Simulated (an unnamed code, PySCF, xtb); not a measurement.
Complex: CHN (SMILES C#N) (first 3 atoms) with AsH3 (SMILES [AsH3]); geometry from B3LYP-D3(BJ)/def2-TZVP, rigid monomers moved along the line of their centres of mass till N2···As4 is 3.06 Å.
(charge 0, multiplicity 1):
| atom | x (Å) | y (Å) | z (Å) |
|---|---|---|---|
| C | 0.6796 | 0.2139 | -0.3960 |
| N | 1.2349 | 0.0147 | 0.5863 |
| H | 0.1602 | 0.3996 | -1.3091 |
| As | -0.0141 | -0.0622 | 3.3825 |
| H | 1.2088 | 0.8401 | 3.4707 |
| H | 0.8414 | -1.3141 | 3.2477 |
| H | -0.0938 | -0.2059 | 4.9022 |

Monomers are frozen at their geometry in the pair; levels with a basis set take the counterpoise correction. Rows marked so take none.

Cores are frozen in the correlated methods. Filled d and f shells under p-block atoms count as core. CBS: X⁻³ extrapolation of the correlation energy, Hartree–Fock from the larger set. Rows in 6-31G* carry no dispersion term and start afresh at each structure (6-31G* with six Cartesian d functions); the Pople sets are all-electron and without relativity.

Programs: unnamed code (Gaussian basis) for Hartree–Fock, density functionals and correlated methods; PySCF for 6-31G* rows, the dispersion terms; xtb for the GFN methods.

```
level                                                     interaction energy (meV)
--------------------------------------------------------  ------------------------
GFN1-xTB                                                                    -207.1
HF/6-31G*                                                                     67.0
HF/6-31G* (no counterpoise)                                                   41.1
PBE/def2-TZVPPD                                                                5.6
r2SCAN-D4/def2-TZVPPD                                                        -23.0
M06-2X/6-31G* (no counterpoise)                                              -79.2
MP2/aug-cc-pVDZ                                                              -25.4
MP2/CBS(aug-cc-pVDZ, aug-cc-pVTZ)                                                …
MP2/CBS(aug-cc-pVDZ, aug-cc-pVTZ) + ΔCCSD(T)/aug-cc-pVDZ                         …
```

### Question
What belongs in the gaps?

### Answer

- MP2/CBS(aug-cc-pVDZ, aug-cc-pVTZ), interaction energy (meV): -49.7
- MP2/CBS(aug-cc-pVDZ, aug-cc-pVTZ) + ΔCCSD(T)/aug-cc-pVDZ, interaction energy (meV): -30.1

The unnamed code is a quantum-chemistry and plane-wave program.
